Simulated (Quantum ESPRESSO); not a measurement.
## Cs₂KYI₆: field gradients at the nuclei

```yaml
crystal:
  lattice:
    - [0.00000, 6.41057, 6.41057]
    - [6.41057, 0.00000, 6.41057]
    - [6.41057, 6.41057, 0.00000]
  atoms:
    - { symbol: K, position: [0.50000, 0.50000, 0.50000] }
    - { symbol: Cs, position: [0.75000, 0.75000, 0.75000] }
    - { symbol: Cs, position: [0.25000, 0.25000, 0.25000] }
    - { symbol: Y, position: [0.00000, 0.00000, 0.00000] }
    - { symbol: I, position: [0.76397, 0.23603, 0.23603] }
    - { symbol: I, position: [0.23603, 0.76397, 0.76397] }
    - { symbol: I, position: [0.23603, 0.76397, 0.23603] }
    - { symbol: I, position: [0.76397, 0.23603, 0.76397] }
    - { symbol: I, position: [0.23603, 0.23603, 0.76397] }
    - { symbol: I, position: [0.76397, 0.76397, 0.23603] }
```
Geometry: a computed entry of the Materials Project; it was not checked against measured cells. It is Cs2KYI6 in Fm-3m; whether this form has been observed was not checked. Stability against distortions was not tested. The run has no spin polarisation.

Convention: |Vzz| is the largest principal value, η_Q = (Vxx − Vyy)/Vzz, |C_Q| = |eQVzz/h|. Cores are frozen. I had no test against all-electron runs. Spin–orbit coupling is left out, a limit on I.

Quadrupole moments taken as inputs (sizes, barn, from the tables of PySCF and pymatgen): ³⁹K 0.0585, ¹³³Cs 0.00343, ¹²⁷I 0.696.

**Question.** What do the calculations give at each independent site (field gradients by PBE PAW (JTH datasets; density from pw.x of a modified build of Quantum ESPRESSO, gradients reconstructed from it by a script), 20 Ha, k-mesh 3×3×3 through Γ)?

**Answer.** 
| site | site symmetry | Vzz (10²¹ V/m²) | η_Q | ∣C_Q∣ (MHz) |
|---|---|---|---|---|
| K (atom 1) | m-3m | 0 | – | 0 (³⁹K) |
| Cs (atoms 2, 3) | -43m | 0 | – | 0 (¹³³Cs) |
| Y (atom 4) | m-3m | 0 | – | – |
| I (atoms 5, 6, 7, 8, 9, 10) | 4mm | 14.67 | 0.00 | 247 (¹²⁷I) |
